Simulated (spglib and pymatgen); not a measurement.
An unreduced description of a crystal follows.

```yaml
crystal:
  lattice:
    - [-12.82828, 0.48294, -3.59056]
    - [8.09907, 7.29020, 4.90068]
    - [-0.43623, 3.17047, -1.46659]
  atoms:
    - { symbol: B, position: [0.77144, 0.83432, 0.34372] }
    - { symbol: B, position: [0.00300, 0.57234, 0.37414] }
    - { symbol: B, position: [0.27144, 0.46162, 0.21642] }
    - { symbol: B, position: [0.18888, 0.87906, 0.88154] }
    - { symbol: B, position: [0.36717, 0.29115, 0.29116] }
    - { symbol: B, position: [0.45732, 0.52666, 0.96550] }
    - { symbol: B, position: [0.34537, 0.69185, 0.91226] }
    - { symbol: B, position: [0.95732, 0.14104, 0.85112] }
    - { symbol: B, position: [0.68888, 0.25176, 0.00884] }
    - { symbol: B, position: [0.11495, 0.96143, 0.87310] }
    - { symbol: B, position: [0.50300, 0.18672, 0.25976] }
    - { symbol: B, position: [0.59315, 0.42223, 0.93410] }
    - { symbol: B, position: [0.09315, 0.51713, 0.33920] }
    - { symbol: B, position: [0.84537, 0.75195, 0.35216] }
    - { symbol: B, position: [0.86717, 0.19625, 0.88606] }
    - { symbol: B, position: [0.61495, 0.02153, 0.31300] }
    - { symbol: Lu, position: [0.85045, 0.57745, 0.02158] }
    - { symbol: Lu, position: [0.10987, 0.13593, 0.20368] }
    - { symbol: Lu, position: [0.60987, 0.83687, 0.00274] }
    - { symbol: Lu, position: [0.35045, 0.87651, 0.22252] }
    - { symbol: Ru, position: [0.62199, 0.59199, 0.23550] }
    - { symbol: Ru, position: [0.33833, 0.12139, 0.98976] }
    - { symbol: Ru, position: [0.83833, 0.30833, 0.30282] }
    - { symbol: Ru, position: [0.12199, 0.40505, 0.92244] }
```

Problem. Determine the space group and list the independent atoms.

Solution. Orthorhombic, point group mmm, Pearson symbol oP24; the primitive cell holds 24 atoms. Sites, in one of the equivalent choices of origin:

Space group Pbam (No. 55); a = 5.910 Å, b = 11.418 Å, c = 3.520 Å, α = β = γ = 90.00°

| atom | site | symmetry | x | y | z |
|---|---|---|---|---|---|
| Lu | 4g | ..m | 0.1297 | 0.1495 | 0.0000 |
| B | 4h | ..m | 0.2913 | 0.3136 | 0.5000 |
| B | 4h | ..m | 0.3652 | 0.4699 | 0.5000 |
| B | 4h | ..m | 0.3870 | 0.0474 | 0.5000 |
| B | 4h | ..m | 0.4772 | 0.1928 | 0.5000 |
| Ru | 4g | ..m | 0.1418 | 0.4065 | 0.0000 |

The structure is the DFT-relaxed one (GGA, GGA+U or r2SCAN) of Materials Project entry mp-1191771. By spglib and pymatgen, symprec 0.01 Å.
